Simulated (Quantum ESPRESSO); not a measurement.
Input and output of a self-consistent single point for InN (P6_3mc, 4 atoms in the cell) (Quantum ESPRESSO).

Method: PBEsol, PseudoDojo standard norm-conserving (PBESOL) pseudopotentials (plane waves; Quantum ESPRESSO).

```
InN
1.0
    3.56553     0.00000     0.00000
   -1.78277     3.08784     0.00000
    0.00000     0.00000     5.75664
In N
2 2
Cartesian
  1.78277   1.02928   2.88108
  0.00000   2.05856   0.00276
  1.78277   1.02928   5.06308
  0.00000   2.05856   2.18476
```

Reference input (self-consistent single point, DFT, PBEsol, plane waves, PseudoDojo standard norm-conserving (PBESOL) pseudopotentials): ecutwfc = 85 Ry; occupations = smearing; smearing = mp; degauss = 0.0099958 Ry; potentials = {In: In.upf, N: N.upf}; K_POINTS = automatic 7 7 4 0 0 0; conv_thr = 1e-09 Ry; mixing_beta = 0.4. This run's input differs from it in these lines:

```diff
@@ -20,3 +20,3 @@
 &ELECTRONS
- conv_thr = 1.0d-9
+ conv_thr = 7.3e-03
  mixing_beta = 0.4
```

Output (repeated stretches shortened):

```
     Self-consistent Calculation

     iteration #  1     ecut=    85.00 Ry     beta= 0.40

     total energy              =    -306.18245429 Ry
     estimated scf accuracy    <       1.20601268 Ry

     iteration #  2     ecut=    85.00 Ry     beta= 0.40

     total energy              =    -306.51716326 Ry
     estimated scf accuracy    <       0.12769195 Ry

     iteration #  3     ecut=    85.00 Ry     beta= 0.40

     total energy              =    -306.52752761 Ry
     estimated scf accuracy    <       0.01352903 Ry

     iteration #  4     ecut=    85.00 Ry     beta= 0.40

     total energy              =    -306.52780671 Ry
     estimated scf accuracy    <       0.01965031 Ry

     iteration #  5     ecut=    85.00 Ry     beta= 0.40
     End of self-consistent calculation

     the Fermi energy is     9.2709 ev

!    total energy              =    -306.53102752 Ry
     estimated scf accuracy    <       0.00004007 Ry
     smearing contrib. (-TS)   =       0.00005744 Ry
     internal energy E=F+TS    =    -306.53108497 Ry

     convergence has been achieved in   5 iterations

     Forces acting on atoms (cartesian axes, Ry/au):

     atom    1 type  1   force =     0.00000000    0.00000000   -0.00077566
     atom    2 type  1   force =     0.00000000   -0.00000000   -0.00077566
     atom    3 type  2   force =     0.00000000    0.00000000    0.00077566
     atom    4 type  2   force =     0.00000000    0.00000000    0.00077566

     Total force =     0.001551     Total SCF correction =     0.001173
     SCF correction compared to forces is large: reduce conv_thr to get better values

          total   stress  (Ry/bohr**3)                   (kbar)     P=      -19.12
  -0.00013443   0.00000000   0.00000000          -19.78        0.00        0.00
   0.00000000  -0.00013443   0.00000000            0.00      -19.78        0.00
   0.00000000   0.00000000  -0.00012107            0.00        0.00      -17.81

   JOB DONE.
```

The run converged in 5 iterations. Against the reference run the free energy hardly moves (within 1 meV/atom), the pressure goes from -2.55 to -1.91 GPa and the largest force goes from 0.005 to 0.020 eV/Å. The full log also holds: “SCF correction compared to forces is large: reduce conv_thr to get better values”.

The starting cell comes from a database of computed structures (which also holds hypothetical and non-ambient phases and stackings), without a prior relaxation at this level. Its lattice was rescaled by a random factor within 2.5 % of one. The run gives no clean gap (levels at the Fermi energy touch, overlap or are partly filled at this smearing), which alone does not show that the compound is a metal.

Cost on one core of a shared machine: roughly 30 s.
